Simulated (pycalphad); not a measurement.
All values are pycalphad results on the COST 507 light-alloy database (1999) (1 atm), not direct measurements. The database dates from 1999; later assessments differ in places, in temperatures and in the compounds included. Diffusion is slow at the low end, where real alloys seldom reach equilibrium.

How does the equilibrium phase assembly of Ti-35.69Ta (wt.%) change on cooling from 2577 °C to 227 °C?


```json
[
 {"T (°C)": "1820.9", "phases above": "liquid", "phases below": "bcc + liquid"},
 {"T (°C)": "1766.3", "phases above": "bcc + liquid", "phases below": "bcc"},
 {"T (°C)": "728.6", "phases above": "bcc", "phases below": "bcc + hcp"}
]
```
Changes were sought between steps of 50 K, so a narrower field can be missed.
